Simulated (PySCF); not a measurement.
Ligand exchange on a metal centre used in film growth or etching (Zr OH-H). Isolated molecules, 0 K electronic values unless said otherwise. One relaxed conformer stands for each flexible species; it need not be the lowest.

Quantity: redistribution energy (mixed species minus the weighted end members), in kcal/mol.

Level 1: TPSSh-D3(BJ)/def2-TZVP // PBE-D3(BJ)/def2-SVP (PySCF)
Level 2: BP86/6-31G* (LANL2DZ on Zr) // PBE-D3(BJ)/def2-SVP (PySCF)
Level 3: PBE/6-31G* (LANL2DZ on Zr) // PBE-D3(BJ)/def2-SVP (PySCF)
Level 4: SVWN5/6-31G* (LANL2DZ on Zr) // PBE-D3(BJ)/def2-SVP (PySCF)

```csv
species,level 1,level 2,level 3,level 4
2 of 4 OH replaced by H: [Zr(OH)2(H)2],-9.05,-11.9,-11.9,-13.3
3 of 4 OH replaced by H: [Zr(OH)(H)3],-6.17,-7.57,-7.50,-8.92
1 of 4 OH replaced by H: [Zr(OH)3(H)],-7.44,-10.2,-10.2,-11.3
```
